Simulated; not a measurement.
## Deformation potentials of P (buckled honeycomb monolayer) by GW

Wanted: gap changes of P (buckled honeycomb monolayer) under several strains (per length; ions relaxed at each).

Calculated with an electronic-structure code; a semilocal functional, HSE06 and G0W0, plane waves, PAW.

### 1. Set-up

The cell holds 2 atoms: 2 P. Its edges and angles: a = 3.281 Å, b = 3.281 Å, c = 25.700 Å, α = 90.0°, β = 90.0°, γ = 120.0°. Vacuum lies along c.

The cell is a database's relaxed one; the positions were relaxed with PBE. The runs that relaxed it are not among those shown. The Coulomb interaction is cut off across the vacuum.

### 2. Unstrained: PBE

This step: DFT, PBE, plane waves, PAW; PAW set soft_1.

input.yaml

```yaml
crystal:
  lattice:
    - [3.2807692627, 0.0, 0.0]
    - [-1.6403846314, 2.8412295255, 0.0]
    - [0.0, 0.0, 25.7]
  atoms:
    - { symbol: P, position: [0.3333333333, 0.6666666667, 0.4758938864] }
    - { symbol: P, position: [0.6666666667, 0.3333333333, 0.5241061136] }
  periodic: [true, true, false]
kpoints:
  mp_grid: { grid: [6, 6, 1] }
  band_path:
    path:
      - [0.0, 0.0, 0.0]
      - [0.5, 0.0, 0.0]
      - [0.3333333333, 0.3333333333, 0.0]
      - [0.1666666667, 0.1666666667, 0.0]
      - [0.35, 0.0, 0.0]
      - [0.3, 0.0, 0.0]
    npoints: 1
hamiltonian:
  xc: pbe
  pseudopotentials: { kind: paw, paw: { folder: soft_1 } }
scf:
  occupations: { method: fermi_dirac, width: 0.02 }
  n_extra_bands: 4
output:
  eigenvalues: true
```

On the command line:

```sh
$ dft run input.yaml --threads 4 --pin off --max-ram 17510MiB --backend cpu --events-out ev --progress --plain --runs-dir out
```

Numbers of over 12 decimals in the logs are rounded to 6 here.

The log of the run:

```text
scf.n_extra_bands = 4 over 5 filled bands (N_el = 10.0): the run solves 9 bands
Engine: dft, x86_64-unknown-linux-gnu
Pseudopotentials: kind: paw
Pseudopotential: P, paw, valence charge 5, recommended cutoff 420 eV (normal), soft_1/P.paw
Functional definition: PBE
  parameter kappa = 0.804
  parameter beta = 0.066725
  exchange = pbe_x(kappa = kappa, mu = beta*pi^2/3)
  correlation = pbe_c(beta = beta)
Crystal: 2 atoms, lattice volume = 239.560 Å³
Basis set: ecut = 420 eV, 4765 PW (Γ)
Bands: 9, of which v1, the nominal top of the filled ones, is band 5 counted from 1 (4 counted from 0)
Symmetry: 12 space group operations
Space group: P-3m1 (ITA 164), of the structure as read, at distance tolerance 6.2e-5 Å
k-points: 7 of 36
Non-local potential: P, projectors of the file, l = 0: 2, l = 1: 2, l = 2: 1
PAW form: soft (Blöchl's): semilocal exchange-correlation on the pseudo side does not see the compensation charge
PAW one-centre angular grid: P, 110 points (default); XC on 64 Gauss nodes
Initial density: superposition of atomic densities (neutral atoms: chi_scale 0, normalization atom)
Initial wavefunctions: pseudopotential atomic-orbital guess
Functional: x = pbe(κ = 0.804, μ = 0.219515), c = pbe(β = 0.066725)
SCF iter   1: F=—  HF=-1511.399143 eV  |F-HF|=—  |Δ(HF+E_count)|=         —  Δρ=1.57e-2  dr2=4.39e-1  ethr=3.10e-3  ⟨swp⟩=13.9  Hψ=957  notcnv=0
preconditioner: auto → none  [insulator: Δε(μ)=1.962 eV  Ē_g=10.138 eV  σ=0.020 eV  W_gap=1.00  n_scr=12 (ndim 8)  ℏωp=7.6 eV  f_vac=0.758  D(μ)=0.00/eV (n_scr^D=0)  ε∞_Penn≈1.6]
SCF iter   2: F=—  HF=-1511.308086 eV  |F-HF|=—  |Δ(HF+E_count)|=   9.11e-2  Δρ=7.23e-3  dr2=8.01e-2  ethr=3.10e-3  ⟨swp⟩=2.0  Hψ=138  notcnv=0
SCF iter   3: F=—  HF=-1511.297439 eV  |F-HF|=—  |Δ(HF+E_count)|=   1.06e-2  Δρ=7.66e-4  dr2=1.14e-3  ethr=8.01e-4  ⟨swp⟩=3.3  Hψ=131  notcnv=0
SCF iter   4: F=—  HF=-1511.296966 eV  |F-HF|=—  |Δ(HF+E_count)|=   4.73e-4  Δρ=2.20e-4  dr2=1.47e-4  ethr=1.14e-5  ⟨swp⟩=3.6  Hψ=184  notcnv=0
SCF iter   5: F=—  HF=-1511.296918 eV  |F-HF|=—  |Δ(HF+E_count)|=   4.83e-5  Δρ=3.98e-5  dr2=4.86e-6  ethr=1.47e-6  ⟨swp⟩=2.7  Hψ=103  notcnv=0
SCF iter   6: F=—  HF=-1511.296905 eV  |F-HF|=—  |Δ(HF+E_count)|=   1.27e-5  Δρ=6.39e-6  dr2=1.43e-7  ethr=4.86e-8  ⟨swp⟩=2.7  Hψ=112  notcnv=0
SCF iter   7: F=-1511.296905 eV  HF=-1511.296905 eV  |F-HF|=5.90e-10  |Δ(HF+E_count)|=   2.01e-9  Δρ=4.48e-7  dr2=9.72e-10  ethr=1.00e-9  ⟨swp⟩=6.7  Hψ=319  notcnv=0
SCF 1 converged in 7 iterations: F = -1511.296905 eV  dr2 = 9.72e-10
[...]
NSCF: frozen V_eff on 6 k-points
SCF converged after 7 iterations
Free energy (F): -1511.296905 eV
Harris-Foulkes:  -1511.296905 eV  (|F-HF|=5.90e-10)
Internal energy: -1511.296905 eV  (E = F + TS)
E sigma→0 (E₀):  -1511.296905 eV
Fermi energy:    -5.198127 eV
--- Per-component energies (eV) ---
  E_band       = -113.591722
  E_kinetic    = 135.292858
  E_local      = -5396.366342  (includes V_loc(G=0)·N_el)
  E_nonlocal   = 65.310234
  E_hartree    = 2608.950757
  E_xc         = -144.536345
  E_vxc        = -120.307531  (∫ρ·V_xc dr)
  E_paw        = -1116.323729  (= ΣΔE_a)
  E_vpaw       = -15.421356  (= ΣTr[D̂ρ^β])
  E_aug_tail   = -0.000001  (compensation charges beyond the density's cutoff)
  E_ewald      = 2336.375662
  E_smearing   = -0.000000  (= −TS)
  E_closure    = -0.000000  (closes the sum)
  Σ components = -1511.296905   (vs F -1511.296905, Δ=0.00e0)
--- Band table (eV; the first three rows and the last of 7) ---
  k-point 0: bands = ["-20.2817", "-12.5471", "-6.5564", "-6.3044", "-6.3044", "-2.4204", "-2.2716", "-2.2716", "-0.8084"]
  k-point 1: bands = ["-19.8372", "-12.2979", "-8.7706", "-7.0863", "-6.3259", "-3.2587", "-1.3145 (-1.3145°)", "-0.5626", "-0.2659"]
  k-point 2: bands = ["-18.5552", "-13.1976", "-10.1993", "-8.0787", "-6.4223", "-4.2381", "-2.0482", "-0.7509", "1.0924"]
  k-point 6: bands = ["-15.8080", "-15.8080", "-11.5111", "-7.8813", "-7.8813", "-3.9755", "-0.6207", "-0.6207", "2.1130"]
  ° read free of the cell's end (the report's vacuum.weakly_bound_levels)
```

Wall time 0.35 s (4 threads of AMD EPYC 9R45, shared host); peak memory 0.42 GiB; 1 s of CPU time.

This step gave:

* gap: 1.910 eV
* valence top at: k = (0.167, 0.167, 0.000)
* conduction bottom at: k = (0.350, 0.000, 0.000)
* least direct gap: 2.098 eV
* cell height: 25.7 Å
* thickness between outer atoms: 1.239 Å
* ionisation potential (top face): 6.158 eV
* electron affinity (top face): 4.247 eV

The gap is indirect, with the least direct gap 0.19 eV higher.

### 3. Unstrained: G0W0

Now the one-shot GW correction: screening in the RPA, then the self-energy of the levels asked for. This step takes PAW set soft_1 files.

This step: G0W0 on PBE, plane waves, PAW; PAW set soft_1.

input.yaml, the sections that differ from step 2:

```yaml
kpoints:
  mp_grid: { grid: [6, 6, 1] }
scf:
  occupations: { method: fixed }
gw:
  n_empty_bands: 252
  ecut_chi: 60.0
  qp_bands: [v2, c2]
  qp_kpoints: band_edges
  screening: { model: contour_deformation }
# crystal, hamiltonian: as in step 2
# output: removed
```

The log of the run:

```text
[...]
Crystal: 2 atoms, lattice volume = 239.560 Å³
Basis set: ecut = 420 eV, 4765 PW (Γ)
Bands: 9, of which v1, the nominal top of the filled ones, is band 5 counted from 1 (4 counted from 0)
Symmetry: 12 space group operations
[...]
k-points: 7 of 36
[...]
SCF iter   1: F=—  HF=-1511.399218 eV  |F-HF|=—  |Δ(HF+E_count)|=         —  Δρ=1.55e-2  dr2=4.35e-1  ethr=3.10e-3  ⟨swp⟩=7.7  Hψ=608  notcnv=0  defer=11
[...]
SCF iter   7: F=-1511.296905 eV  HF=-1511.296905 eV  |F-HF|=5.66e-9  |Δ(HF+E_count)|=   8.04e-8  Δρ=2.22e-6  dr2=1.18e-8  ethr=1.00e-9  ⟨swp⟩=14.6  Hψ=611  notcnv=0
SCF 1 converged in 7 iterations: F = -1511.296905 eV  dr2 = 1.18e-8
[...]
NSCF: frozen V_eff on 7 k-points
G₀W₀ screening: q 1/7
[... further progress lines ...]
SCF converged after 7 iterations
Free energy (F): -1511.296905 eV
[...]
Internal energy: -1511.296905 eV  (E = F + TS)
E sigma→0 (E₀):  -1511.296905 eV
Fermi energy:    -6.157625 eV
[...]
--- Band table (eV; the first three rows and the last of 7) ---
[...]
° read free of the cell's end (the report's vacuum.weakly_bound_levels)
--- G₀W₀: contour deformation, 6 samples at zero and on the imaginary axis and 2 off it, 36 q-points, 252 empty bands' worth ---
  eigenvalues of the whole cell's RPA ε∞ on this k-mesh (on a slab, of 1 + 4πα/V) = 1.1374, 3.1855, 3.1855; static W/v taken at q = 0 is 0.529390
  gw.qp_kpoints: band_edges: 6 of 7 stored k-points solved, in 1 pass; an edge of the gap read off the rows below is read off those points alone
    valence top: of the k-points left out ik 5 came nearest to being solved in a further pass, in band 5 (counted from 1, as in the quasiparticle table): it holds the edge there only if its correction is more favourable than any solved in that band by at least 0.668 eV; those differ by 0.324 eV
    conduction bottom: of the k-points left out ik 5 came nearest to being solved in a further pass, in band 6 (counted from 1, as in the quasiparticle table): it holds the edge there only if its correction is more favourable than any solved in that band by at least 1.122 eV; those differ by 0.283 eV
    ik  band        ε_KS         Σx   Σc(E_QP)       V_xc       Z   E_QP_lin       E_QP  E_QP is
     0     4     -6.3042   -16.6972     1.3028   -15.0753  0.7429    -6.6252    -6.6233  root
     0     5     -6.3042   -16.6972     1.3028   -15.0753  0.7429    -6.6252    -6.6233  root
     0     6     -2.4201    -9.6890    -4.2347   -14.8338  0.7371    -1.4927    -1.5100  root
     0     7     -2.2714    -8.7537    -4.2331   -13.8313  0.7247    -1.3873    -1.4269  root
     1     4     -7.0861   -16.5720     1.5234   -14.6887  0.7358    -7.4489    -7.4460  root
     1     5     -6.3257   -14.2392     1.6836   -11.9127  0.7238    -6.9809    -6.9686  root
     1     6     -3.2585    -8.6781    -3.8242   -13.2874  0.7389    -2.4530    -2.4735  root
     1     7     -1.3142    -8.9510    -4.5800   -14.3926  0.7403    -0.3863    -0.4527  root
[...]
6     4     -7.8811   -16.1805     2.2777   -13.3838  0.6857    -8.4020    -8.4002  root
     6     5     -7.8811   -16.1805     2.2777   -13.3838  0.6857    -8.4020    -8.4002  root
     6     6     -3.9753    -7.1648    -3.3716   -11.1640  0.7468    -3.3391    -3.3478  root
     6     7     -0.6206    -6.8393    -4.3285   -11.8603  0.7320     0.0899     0.0719  root
```

Run time: 8.2 s. Hardware: 4 threads; peak memory 1.2 GiB.

This step gave:

```yaml
bands_summed: 257
plane_waves_in_the_screening_matrix: 249
q_points_in_the_mesh: 36
g0w0_gap_on_the_mesh: 3.052 eV
k_of_the_valence_top: 0, 0, 0
k_of_the_conduction_bottom: 0, 0.3333, 0
starting_gap_on_the_mesh: 1.920 eV
z_at_the_valence_top: 0.7429
z_at_the_conduction_bottom: 0.7518
least_direct_g0w0_gap_on_the_computed_points: 3.384 eV
```

The gap on the mesh goes from 1.92 eV to 3.05 eV, a correction of +1.13 eV, though a band edge has moved to another state.

### 4. Unstrained: excitons

Light makes an electron and a hole together. The Bethe-Salpeter equation adds their screened attraction and their exchange, in a window of bands around the gap. The screening is rebuilt for this mesh, statically, with 112 empty bands and 90 eV, which need not match the G0W0 run that gave the shift.

This step: Bethe-Salpeter equation with static RPA screening on PBE, plane waves, PAW; PAW set soft_1.

input.yaml, the sections that differ from step 3:

```yaml
kpoints:
  mp_grid: { grid: [9, 9, 1] }
gw:
  n_empty_bands: 112
  ecut_chi: 90
  qp_bands: [v1, c1]
  qp_kpoints: []
  bse:
    transition_bands: [v3, c2]
    qp_source: scissors
    spin: singlet
    broadening: 0.05
    e_max: 6
    de: 0.05
    n_excitons: 12
    scissors: 1.2
# crystal, hamiltonian, scf: as in step 3
```

The log of the run:

```text
[...]
Crystal: 2 atoms, lattice volume = 239.560 Å³
Basis set: ecut = 420 eV, 4765 PW (Γ)
Bands: 9, of which v1, the nominal top of the filled ones, is band 5 counted from 1 (4 counted from 0)
Symmetry: 12 space group operations
[...]
k-points: 12 of 81
[...]
SCF iter   1: F=—  HF=-1511.421135 eV  |F-HF|=—  |Δ(HF+E_count)|=         —  Δρ=1.54e-2  dr2=4.28e-1  ethr=3.10e-3  ⟨swp⟩=8.2  Hψ=1009  notcnv=0  defer=22
[...]
SCF iter   6: F=-1511.320064 eV  HF=-1511.320064 eV  |F-HF|=3.39e-8  |Δ(HF+E_count)|=   4.55e-7  Δρ=5.54e-6  dr2=4.73e-8  ethr=1.00e-9  ⟨swp⟩=15.8  Hψ=1171  notcnv=0
SCF 1 converged in 6 iterations: F = -1511.320064 eV  dr2 = 4.73e-8
[...]
G₀W₀ screening: q 1/12
[... further progress lines ...]
BSE kernel: spin channel 1/1
BSE solve: spin channel 1/1
[...]
SCF converged after 6 iterations
Free energy (F): -1511.320064 eV
[...]
Internal energy: -1511.320064 eV  (E = F + TS)
E sigma→0 (E₀):  -1511.320064 eV
Fermi energy:    -6.191414 eV
[...]
--- Band table (eV; the first three rows and the last of 12) ---
[...]
° read free of the cell's end (the report's vacuum.weakly_bound_levels)
--- G₀W₀: static screening alone, 81 q-points, 112 empty bands' worth ---
[...]
bands read: the sum over 117 bands ends inside a degenerate multiplet in 1 slot, whose members it reads at an even weight; the widest, k=0: bands 117 to 118 (counted from 1) at 1/2 each
  no quasiparticle row is asked (gw.qp_kpoints: []): no self-energy is formed
--- BSE, the full Hamiltonian: transition bands 3..7 (1-based), QP source scissors Δ = 1.2000 eV, η = 0.0500 eV ---
  direct gap over the transition bands E_g = 3.3836 eV
  independent-particle ε₂ (isotropic): the first peak in photon energy that reaches 0.5 of the largest value on the photon grid stands at 4.9500 eV
  singlet: D = 495 transitions (at most N_k N_v N_c = 81·3·3), matrices of 0.33 MB by symmetry, their asymmetry as assembled 2.82e-12
    solver: dense (495 poles)
    ε₂ (isotropic): the first peak in photon energy that reaches 0.5 of the largest value on the photon grid stands at 3.9500 eV
    lowest excitons Ω (binding E_g − Ω): Ω1 = 2.4864 eV (0.8971 eV) Ω2 = 2.4864 eV (0.8971 eV) Ω3 = 2.5377 eV (0.8459 eV)
```

Elapsed: 6 s, on 4 threads; peak memory 0.76 GiB.

Numbers from this step:

```yaml
lowest_singlet_exciton: 2.486 eV
binding_of_the_lowest_state_below_the_direct_gap: 0.8971 eV
first_strong_exciton_over_a_fiftieth_of_the_strongest_listed: 2.486 eV
direct_gap_of_the_transition_levels: 3.384 eV
transitions_in_the_window: 495
```

The lowest singlet stands at 2.486 eV, 0.897 eV under the least direct gap on its mesh.

### 5. Unstrained: HSE06

HSE06 mixes in a quarter of exact exchange at short range. Exchange couples all pairs of k points, which makes a full band path dear, so levels are read on the mesh and at chosen points.

This step: DFT, HSE06, plane waves, PAW; PAW set soft_1.

input.yaml

```yaml
crystal:
  lattice:
    - [3.2807692627, 0.0, 0.0]
    - [-1.6403846314, 2.8412295255, 0.0]
    - [0.0, 0.0, 25.7]
  atoms:
    - { symbol: P, position: [0.3333333333, 0.6666666667, 0.4758938864] }
    - { symbol: P, position: [0.6666666667, 0.3333333333, 0.5241061136] }
  periodic: [true, true, false]
kpoints:
  mp_grid: { grid: [6, 6, 1] }
  band_path:
    path:
      - [0.0, 0.0, 0.0]
      - [0.5, 0.0, 0.0]
      - [0.3333333333, 0.3333333333, 0.0]
      - [0.1666666667, 0.1666666667, 0.0]
      - [0.35, 0.0, 0.0]
      - [0.3, 0.0, 0.0]
    npoints: 1
hamiltonian:
  xc: hse06
  pseudopotentials: { kind: paw, paw: { folder: soft_1 } }
scf:
  occupations: { method: fixed }
  n_extra_bands: 4
output:
  eigenvalues: true
```

The log of the run:

```text
[...]
davidson cushion auto → on  (no smearing: the cushion is to keep the highest requested band from converging to the state above it; pin scf.eigensolver.cushion to override)
Crystal: 2 atoms, lattice volume = 239.560 Å³
Basis set: ecut = 420 eV, 4765 PW (Γ)
Bands: 9, of which v1, the nominal top of the filled ones, is band 5 counted from 1 (4 counted from 0)
Symmetry: 12 space group operations
[...]
k-points: 7 of 36
[...]
iter 1 solved again at ethr=4.46e-3 eV; its pass at ethr=1.00e-1 eV (dr2=4.46e-1 eV) is discarded
[...]
SCF iter   4: F=-1511.294783 eV  HF=-1511.294786 eV  |F-HF|=3.57e-6  |Δ(HF+E_count)|=   4.63e-5  Δρ=1.21e-4  dr2=2.85e-5  ethr=4.79e-6  ⟨swp⟩=3.4  Hψ=193  notcnv=0  defer=2
SCF 1 stopped early in 4 iterations: F = -1511.294783 eV  dr2 = 2.85e-5
[...]
SCF iter   2: F=-1512.178793 eV  HF=-1512.178793 eV  |F-HF|=2.06e-9  |Δ(HF+E_count)|=   7.28e-8  Δρ=2.50e-6  dr2=1.67e-8  ethr=8.08e-11  ⟨swp⟩=3.6  Hψ=432  notcnv=0  defer=1
SCF 3 converged in 2 iterations: F = -1512.178793 eV  dr2 = 1.67e-8
hybrid outer 2: dexx = +4.862e-8 eV, tail = 3.41e-8 eV, Δε = 3.00e-3 eV (about 4.12e-4 eV left of the loop's levels)
[...]
hybrid SCF converged: 2 outer / 7 inner (+4 warm-up), last move |dexx| = 4.86e-8 eV, tail = 3.41e-8 eV
Stability not checked: this state was not tested for a lower state beside it, because the functional holds exact exchange (a hybrid, or Hartree-Fock), whose exchange loop this test does not read (fock_operator; see scf.lower_state_search)
Free energy (F): -1512.178793 eV
Frozen-core exchange: fock
[...]
Internal energy: -1512.178793 eV  (E = F + TS)
E sigma→0 (E₀):  -1512.178793 eV
Fermi energy:    -6.723649 eV
[...]
--- Band table (eV; the first three rows and the last of 7) ---
[...]
the weakly bound empty levels are not read free of the cell's end (exact_exchange)
```

Wall time 9.9 s (4 threads); peak memory 0.88 GiB; 35 s of CPU time.

This step gave:

```yaml
gap: 2.725 eV
valence_top_at: k = (0.167, 0.167, 0.000)
conduction_bottom_at: k = (0.350, 0.000, 0.000)
least_direct_gap: 2.939 eV
cell_height: 25.7 Å
thickness_between_outer_atoms: 1.239 Å
ionisation_potential_top_face: 6.724 eV
electron_affinity_top_face: 3.999 eV
exact_exchange_fraction: 0.25
```

The gap stands +0.81 eV against PBE.

### 6. Biaxial in xy +1.0 %: PBE

This step: DFT, PBE, plane waves, PAW; PAW set soft_1.

The cell differs from the one that the last finished run ended in (a 3.281 → 3.314 Å, b 3.281 → 3.314 Å).

input.yaml, the sections that differ from step 5:

```yaml
crystal:
  lattice:
    - [3.3135769554, 0.0, 0.0]
    - [-1.6567884777, 2.8696418207, 0.0]
    - [0.0, 0.0, 25.7]
  atoms:
    - { symbol: P, position: [0.3333333333, 0.6666666667, 0.4760319891] }
    - { symbol: P, position: [0.6666666667, 0.3333333333, 0.5239680109] }
  periodic: [true, true, false]
hamiltonian:
  xc: pbe
  pseudopotentials: { kind: paw, paw: { folder: soft_1 } }
scf:
  occupations: { method: fermi_dirac, width: 0.02 }
  n_extra_bands: 4
# kpoints, output: as in step 5
```

The log of the run:

```text
[...]
Crystal: 2 atoms, lattice volume = 244.376 Å³
Basis set: ecut = 420 eV, 4849 PW (Γ)
Bands: 9, of which v1, the nominal top of the filled ones, is band 5 counted from 1 (4 counted from 0)
Symmetry: 12 space group operations
[...]
k-points: 7 of 36
[...]
SCF iter   1: F=—  HF=-1511.391012 eV  |F-HF|=—  |Δ(HF+E_count)|=         —  Δρ=1.55e-2  dr2=4.29e-1  ethr=3.10e-3  ⟨swp⟩=14.3  Hψ=979  notcnv=0
[...]
SCF iter   7: F=-1511.294431 eV  HF=-1511.294431 eV  |F-HF|=3.59e-8  |Δ(HF+E_count)|=   1.89e-7  Δρ=4.84e-6  dr2=6.29e-8  ethr=1.00e-9  ⟨swp⟩=8.1  Hψ=376  notcnv=0
SCF 1 converged in 7 iterations: F = -1511.294431 eV  dr2 = 6.29e-8
[...]
SCF converged after 7 iterations
Free energy (F): -1511.294431 eV
[...]
Internal energy: -1511.294431 eV  (E = F + TS)
E sigma→0 (E₀):  -1511.294431 eV
Fermi energy:    -5.208776 eV
[...]
--- Band table (eV; the first three rows and the last of 7) ---
[...]
° read free of the cell's end (the report's vacuum.weakly_bound_levels)
```

It took 0.35 s on 4 threads; peak memory 0.43 GiB.

This step gave:

| Quantity | Value |
| --- | --- |
| gap | 1.846 eV |
| valence top at | k = (0.167, 0.167, 0.000) |
| conduction bottom at | k = (0.350, 0.000, 0.000) |
| least direct gap | 2.033 eV |
| ionisation potential (top face) | 6.135 eV |
| electron affinity (top face) | 4.289 eV |

The gap is indirect, with the least direct gap 0.19 eV higher.

[end of part 1 of 3]

[Paths, hosts, dates, memory and timing lines, banners, echoed tables and standing remarks are left out of the program output.]

[Logs are printed without paths, hosts, clocks, repeated set-up lines and the standing remarks that a program may print on its own settings, such as how far it seeks lower states.]

[Runs of the session that timed out or met a known fault of the program may be left out.]

[Cells called generated may have been cut or substituted from an entry of the Crystallography Open Database or the Materials Project.]

[Hosts, paths, dates, database ids (printed as entryN), source tags and the programs' standing remarks are cut or masked in the printed files.]
